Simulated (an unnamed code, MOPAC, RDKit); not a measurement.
Isomers of C2H3NO. Isolated molecules, 0 K electronic values unless said otherwise. One relaxed conformer stands for each flexible species; it need not be the lowest. Strings in code marks are SMILES.

Quantity: electronic energy of isomers of C2H3NO relative to `[H]/N=C/C=O` (N–C–C–O torsion 180°), in eV. Semi-empirical values (MOPAC) are differences of heats of formation. Force-field values (RDKit) are differences of steric energies, which aren't made for comparing isomers with other bonds.

Level 1: CAM-B3LYP/cc-pVTZ // B3LYP-D3(BJ)/def2-TZVP (unnamed code)
Level 2: HSE06/cc-pVTZ // B3LYP-D3(BJ)/def2-TZVP (unnamed code)
Level 3: MMFF94, relaxed from the DFT geometry (RDKit)
Level 4: PM6 // B3LYP-D3(BJ)/def2-TZVP (MOPAC)

| species | level 1 | level 2 | level 3 | level 4 |
|---|---|---|---|---|
| `N=C=CO` | 0.90 | 0.82 | -0.93 | (withheld) |
| `NC#CO` | (withheld) | 1.41 | -1.43 | 1.00 |
| `[H]/N=C1/CO1` | 0.83 | 0.66 | (withheld) | 0.94 |
| `COC#N` | 0.245 | 0.291 | -1.68 | (withheld) |
| `C=NC=O` (C–N–C–O torsion 67°) | (withheld) | -0.060 | -1.75 | -0.185 |
| `NC=C=O` | (withheld) | 0.192 | 0.262 | -0.359 |

Problem. Fill in the missing entries.

Solution. 
- `N=C=CO`, level 4: 0.143
- `NC#CO`, level 1: 1.47
- `[H]/N=C1/CO1`, level 3: -0.73
- `COC#N`, level 4: 0.031
- `C=NC=O` (C–N–C–O torsion 67°), level 1: -0.063
- `NC=C=O`, level 1: 0.270
